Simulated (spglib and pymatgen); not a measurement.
Space group C2/c (No. 15); a = 10.162 Å, b = 7.874 Å, c = 6.845 Å, α = 90.00°, β = 124.69°, γ = 90.00°

```tsv
atom	site	symmetry	x	y	z
Li	4e	2	0.0000	0.2451	0.7500
La	4e	2	0.0000	0.1945	0.2500
C	8f	1	0.2317	0.4424	0.1270
O	8f	1	0.1229	0.3302	0.0580
O	8f	1	0.1209	0.0856	0.6954
O	8f	1	0.2025	0.5861	0.0210
```

Q: Do the factor-group analysis of the Γ-point phonons.

A: Point group 2/m, 20 atoms in the primitive cell, 60 modes. Γ = 14Ag + 16Bg + 14Au + 16Bu. Acoustic: Au + 2Bu. IR active: 13Au + 14Bu. Raman active: 14Ag + 16Bg. Silent: none. (Labels as in phonopy's character tables, standard setting.)

Structure: Materials Project mp-1188898, relaxed with DFT. Analysis: spglib and pymatgen, 0.01 Å.
